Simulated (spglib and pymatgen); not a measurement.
Film: Eu(FeP)2, I4/mmm (No. 139), a = b = 3.7760 Å, c = 10.8023 Å, α = β = γ = 90.00°.

Substrate: Pt, Fm-3m (No. 225), a = b = c = 3.9432 Å, α = β = γ = 90.00°; face (001).

**Question.** Find a small coincidence cell for low-index faces of Eu(FeP)2 on Pt (001), and its misfit.

**Answer.** One answer among several that fit: lattice matching after Zur and McGill, cells up to 250 Å², about 3 % in length and 1 % in angle, strain as put on the film; geometry alone, chemistry at the interface ignored.

```json
[
 {"film face": "(001)", "film meshes": "5", "substrate meshes": "9", "area (Å²)": "70.0", "side 1 (Å)": "8.36", "side 2 (Å)": "8.36", "angle (°)": "90.0", "strain 1 (%)": "-0.9", "strain 2 (%)": "-0.9"},
 {"film face": "(100)", "film meshes": "none", "substrate meshes": "–", "area (Å²)": "–", "side 1 (Å)": "–", "side 2 (Å)": "–", "angle (°)": "–", "strain 1 (%)": "–", "strain 2 (%)": "–"},
 {"film face": "(110)", "film meshes": "8", "substrate meshes": "29", "area (Å²)": "225.5", "side 1 (Å)": "15.02", "side 2 (Å)": "15.02", "angle (°)": "90.0", "strain 1 (%)": "-1.2", "strain 2 (%)": "-1.2"},
 {"film face": "(101)", "film meshes": "3", "substrate meshes": "8", "area (Å²)": "62.2", "side 1 (Å)": "7.89", "side 2 (Å)": "7.89", "angle (°)": "90.0", "strain 1 (%)": "-2.0", "strain 2 (%)": "-2.0"}
]
```

Pt: Structure: Materials Project mp-126, relaxed with DFT.

Coordinates from mp-20095 of the Materials Project (computed, not measured). Worked out with spglib and pymatgen to 0.01 Å.
